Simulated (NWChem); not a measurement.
Species: C₃H₅FSi; SMILES [C@H]([SiH3])(C#C)F

```xyz
10

C      0.7726    -2.3537     0.1666
C      0.1808    -1.3351    -0.1163
C     -0.4791    -0.0822    -0.4393
F     -1.7000     0.0341     0.2089
Si     0.5988     1.4245     0.0693
H      1.2900    -3.2631     0.4128
H     -0.6679    -0.0422    -1.5283
H     -0.1469     2.6697    -0.2765
H      0.8479     1.3629     1.5365
H      1.8850     1.3732    -0.6861
```
Atoms are numbered in this order, from 1.

Computed with NWChem. All runs use the structure optimised with PBE0/def2-SVP. Level: PBE0/def2-SVP with SMD (1 M gas to 1 M solution), gas-phase geometry. Reactions with the solvent are ignored.

For solvent water:

| Property | Result |
|---|---|
| solvation free energy (kcal/mol) | 0.4 |
| cavity-dispersion-structure term (kcal/mol) | 5.2 |
| dipole in solution (D) | 2.06 |

How do the values read with solvent toluene instead?

solvation free energy (kcal/mol): -2.5
cavity-dispersion-structure term (kcal/mol): 0.2
dipole in solution (D): 1.85
